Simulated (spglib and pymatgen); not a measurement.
Simulated powder pattern, Cu Kα1, λ = 1.54056 Å (kinematic, ideal powder, no thermal factors, no anomalous dispersion; the 14 strongest lines at most, above 1 %, up to 2θ = 90°):

```
2θ (°)  I/Imax (%)
------  ----------
28.19          8.5
28.75           13
35.63           28
38.45           67
42.85           30
46.04          100
50.25           14
51.27           52
68.98           26
74.63          8.7
75.45           15
80.50          6.2
85.91           13
88.03           10
```

Task: Pick the candidate that matches the pattern.
A) InAs, P6₃mc (No. 186), a = b = 4.3114 Å, c = 7.0888 Å, α = β = 90.00°, γ = 120.00°
B) Cr2Te3, P-31c (No. 163), a = b = 6.8959 Å, c = 12.5022 Å, α = β = 90.00°, γ = 120.00°
C) Cr2As, P4/nmm, origin choice 1 (No. 129), a = b = 3.5608 Å, c = 6.3256 Å, α = β = γ = 90.00°
D) AlAs, P6₃mc (No. 186), a = b = 4.0024 Å, c = 6.5778 Å, α = β = 90.00°, γ = 120.00°

Result: C, Cr2As, P4/nmm, origin choice 1 (No. 129), a = b = 3.5608 Å, c = 6.3256 Å, α = β = γ = 90.00°

Other candidates: Cr2Te3, DFT-relaxed, Materials Project mp-2750; AlAs, DFT-relaxed, Materials Project mp-8881; InAs, DFT-relaxed, Materials Project mp-1007652.

The structure is the DFT-relaxed one (GGA, GGA+U or r2SCAN) of Materials Project entry mp-20552. Worked out with spglib and pymatgen to 0.01 Å.
